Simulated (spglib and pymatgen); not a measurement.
**Sm$_{2}$Co$_{3}$Ge$_{5}$: one structure**

```cif
data_Co12Ge20Sm8
_chemical_formula_sum 'Sm8 Co12 Ge20'
_space_group_name_H-M_alt 'C2/c'
_space_group_IT_number 15
_space_group_name_Hall '-C 2yc'
_cell_length_a 11.22066
_cell_length_b 11.83734
_cell_length_c 5.81168
_cell_angle_alpha 90.000
_cell_angle_beta 120.077
_cell_angle_gamma 90.000
loop_
_atom_site_label
_atom_site_type_symbol
_atom_site_symmetry_multiplicity
_atom_site_Wyckoff_symbol
_atom_site_fract_x
_atom_site_fract_y
_atom_site_fract_z
_atom_site_occupancy
Sm1 Sm 8 f 0.26665 0.13774 0.26621 1
Co1 Co 8 f 0.10048 0.36047 0.11459 1
Co2 Co 4 e 0.00000 0.00228 0.25000 1
Ge1 Ge 8 f 0.16583 0.09369 0.66802 1
Ge2 Ge 4 e 0.00000 0.21937 0.25000 1
Ge3 Ge 4 e 0.00000 0.50579 0.25000 1
Ge4 Ge 4 e 0.00000 0.22820 0.75000 1
```

### Question
Compute the powder pattern for Cu Kα radiation (λ = 1.54184 Å).

### Answer
Simulated powder pattern, Cu Kα, λ = 1.54184 Å (kinematic, ideal powder, no thermal factors, no anomalous dispersion; the 30 strongest lines at most, above 1 %, up to 2θ = 90°):

```
2θ (°)  I/Imax (%)       hkl
------  ----------  --------
23.21          9.8     (021)
23.45          7.7  (-2 2 1)
30.20           15     (040)
30.78           18  (-2 0 2)
34.93           47     (221)
35.19          7.8     (041)
35.35          8.4  (-2 4 1)
35.42           55  (-4 2 1)
35.53           94     (240)
35.71           63     (002)
35.89          8.6     (330)
36.34           51  (-4 0 2)
37.03           20     (400)
39.77          8.5  (-3 3 2)
40.72          9.3     (311)
41.29           11  (-5 1 1)
43.66          100  (-2 4 2)
51.70           17     (421)
52.30           13  (-6 2 1)
55.13          8.7     (170)
56.74           12     (261)
57.08          7.9  (-4 6 1)
57.10           12     (023)
58.10           11  (-6 2 3)
58.11          9.5     (242)
58.99         10.0  (-6 4 2)
64.11           19  (-4 0 4)
65.77           11     (640)
75.10           12  (-2 4 4)
75.88          8.6  (-6 4 4)
```

The structure is the DFT-relaxed one (GGA, GGA+U or r2SCAN) of Materials Project entry mp-1190439. (spglib and pymatgen; tolerance 0.01 Å.)
